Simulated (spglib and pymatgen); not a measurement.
Space group C2/m (No. 12); a = 18.2313 Å, b = 5.0523 Å, c = 7.7753 Å, α = γ = 90.00°, β = 115.13°

```
atom  site  symmetry       x       y       z
----  ----  --------  ------  ------  ------
Ti      4i         m  0.1427  0.5000  0.0321
Ti      4i         m  0.1430  0.0000  0.2518
Ti      4i         m  0.0652  0.0000  0.8073
V       8j         1  0.3091  0.2512  0.3086
V       4i         m  0.0647  0.5000  0.3212
Ge      4i         m  0.4333  0.0000  0.3424
Ge      4i         m  0.0686  0.0000  0.4714
Ge      4g         2  0.0000  0.2536  0.0000
Ge      4i         m  0.2146  0.0000  0.0121
Ge      4i         m  0.2875  0.0000  0.5847
```

Problem. What layers does a cut along (100) meet, and what is the surface unit cell?

Solution. Surface mesh 5.052 Å × 7.775 Å, angle 90.0°, area 39.28 Å². The stacking repeats (up to a lateral shift) every 8.253 Å. Layers (atoms within 0.1 Å grouped), per mesh:

| layer | height (Å) | atoms | gap to next (Å) |
|---|---|---|---|
| 1 | 0.00 | Ti2 | 0.79 |
| 2 | 0.80 | V2 | 0.37 |
| 3 | 1.17 | Ge2 | 1.20 |
| 4 | 2.37 | Ge2 | 0.37 |
| 5 | 2.75 | V2 | 0.79 |
| 6 | 3.54 | Ti2 | 1.26 |
| 7 | 4.80 | Ge2 Ti V | 1.09 |
| 8 | 5.90 | Ge2 | 1.09 |
| 9 | 6.99 | V Ti Ge2 | 1.26 |

The structure is the DFT-relaxed one (GGA, GGA+U or r2SCAN) of Materials Project entry mp-1217226. Worked out with spglib and pymatgen to 0.01 Å.
